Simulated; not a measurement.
## Habitual settings against a tight run: CoP₂O₇ (P1, 10 atoms in the cell)

Self-consistent single point.

```yaml
crystal:
  lattice:
    - [3.32217, -4.04666, 0.00000]
    - [3.32217, 4.04666, 0.00000]
    - [-0.85709, 0.00000, 4.47935]
  atoms:
    - { symbol: Co, position: [0.93415, 0.06630, 0.49457], spin: 3.0 }
    - { symbol: P, position: [0.38955, 0.20632, 0.07455] }
    - { symbol: P, position: [0.79713, 0.62744, 0.91922] }
    - { symbol: O, position: [0.51550, 0.46074, 0.98517] }
    - { symbol: O, position: [0.25036, 0.02524, 0.80336] }
    - { symbol: O, position: [0.95295, 0.74150, 0.19263] }
    - { symbol: O, position: [0.61521, 0.07892, 0.25496] }
    - { symbol: O, position: [0.90988, 0.39885, 0.74288] }
    - { symbol: O, position: [0.74407, 0.79869, 0.70780] }
    - { symbol: O, position: [0.21626, 0.27096, 0.32485] }
```
(The spins are starting values, not results.)

Method: LDA (PW92), PAW files made with PBE (plane waves).

Base settings: basis.ecutwfc = 30.9 Ry; kpoints.mp_grid.grid = 4 4 5; hamiltonian.xc = lda; hamiltonian.pseudopotentials = {kind: paw} (the program's default PAW files); magnetization.spin_polarized = true; scf.occupations.method = gaussian; scf.occupations.width = 0.0147 Ry.

Tight run (finer mesh or higher cutoff; not a proven limit): basis.ecutwfc: 30.9 Ry → 43.4 Ry; kpoints.mp_grid.grid: 4 4 5 → 6 6 7; scf.convergence.dr2_threshold: default (1e-07 eV) → 1e-09 eV. It gave pressure -2.30 GPa; largest force (vector length) 7.521 eV/Å; size of the cell's spin moment 4.83 μB.

Quick runs, as changes from the base:
- A: the base itself
- B: basis.ecutwfc: 30.9 Ry → 24.6 Ry; kpoints.mp_grid.grid: 4 4 5 → 6 6 6; kpoints.mp_grid.shift: default → 0.5 0.5 0.5
- C: basis.ecutwfc: 30.9 Ry → 18.4 Ry; kpoints.mp_grid.grid: 4 4 5 → 1 1 1; scf.occupations.method: gaussian → cold; scf.convergence.dr2_threshold: default (1e-07 eV) → 0.001 eV
- D: basis.ecutwfc: 30.9 Ry → 18.4 Ry; kpoints.mp_grid.grid: 4 4 5 → 6 6 6; hamiltonian.xc: lda → pbesol [PBEsol]
- E: basis.ecutwfc: 30.9 Ry → 21.7 Ry; kpoints.mp_grid.grid: 4 4 5 → 4 4 4

Energies are extrapolated to zero smearing width, which holds to low order in the width alone.

Dashes: time of C, E, under 30 s; energy of D, another energy zero.

† marks runs with another functional, U, potentials or spin treatment: their distance from the tight run is not a convergence error alone.

The count of work is k-points × plane waves × bands × iterations; it is no time. Core times come from one kind of shared machine and are given to one figure; runs under 30 s give none.

Pressures in the table are the program's without its Pulay estimate, at a fixed set of plane waves; the tight run's value above holds the estimate.

The starting cell comes from a database of computed structures (which also holds hypothetical and non-ambient phases and stackings), without a prior relaxation at this level. Its atoms were displaced at random from the sites of space group no. 5. The magnetic order is the one reached from the typed start; others were not searched systematically. In the base run, forces exceed 1 eV/Å.

```tsv
run	energy less tight (meV/atom)	pressure less tight (GPa)	largest miss in a force vector (eV/Å)	size of the net moment less tight (μB/atom)	count of work / tight	core time / tight (rough)
A	4.4	-0.59	0.005	0.00	0.18	0.2
B	96.4	-9.70	0.041	0.00	0.32	0.4
C	1393.5	-84.57	1.225	0.04	0.0021	–
D†	–	-77.49	0.819	0.01	0.20	0.2
E	347.5	-28.45	0.173	0.00	0.086	–
```

Among the runs at the tight run's level, the energy misses run from 4.4 to 1393.5 meV/atom.

Left out of this page: 1 run of the series outside the window shown, repeating another row's setting, or not comparable.

Keys are those of the program.
